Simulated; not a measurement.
CCl₂F₂, charge -1, doublet, at the geometry of the source list (a state made from the parent by changing its charge; the spin is typed, not shown lowest) (a gas-phase anion, which may not be bound at this level); SVWN5/cc-pV(T+d)Z.

Input for the program:
Input for the program:
```yaml
crystal:
  periodic: [false, false, false]
  atoms:
    - {symbol: F, position_ang: [-0.06370000, -0.92590000, -1.02210000]}
    - {symbol: C, position_ang: [-0.00730000, -0.08000000, 0.00410000]}
    - {symbol: F, position_ang: [-0.09460000, -0.81350000, 1.11140000]}
    - {symbol: Cl, position_ang: [-1.37300000, 1.04080000, -0.07470000]}
    - {symbol: Cl, position_ang: [1.53870000, 0.77860000, -0.01870000]}
basis:
  gaussian:
    orbitals: cc-pV_T+d_Z.json
hamiltonian:
  xc: {name: SVWN5}
total_charge: -1
magnetization: {spin_polarized: true, initial_magnetization: 1}
```
The basis file holds cc-pV(T+d)Z in the JSON format of the Basis Set Exchange.

What the program printed (banner, timings and long lists left out):

```
Functional definition: SVWN5
1090 factors; their error is unknown
mean field evaluation 1: about -31393.2986 eV, gradient 1.8e1 eV
mean field evaluation 2: about -31389.3217 eV, gradient 3.7e1 eV
mean field evaluation 4: about -31394.7253 eV, gradient 2.8e0 eV
mean field evaluation 8: about -31394.7522 eV, gradient 6.8e-2 eV
mean field evaluation 16: about -31394.7196 eV, gradient 1.1e-4 eV
mean field -31394.71964552 eV, -1153.7346668678 hartree, gradient 2.1e-5 eV, S^2 0.750885; 1 other end points of the search recorded, 0 dependent functions left out
reference -31394.71966613 eV, -1153.7346676249 hartree; 30, 29 occupied and 138, 139 virtual orbitals, 1090 factors
Total energy: -31394.71966613 eV, -1153.7346676249 hartree
```
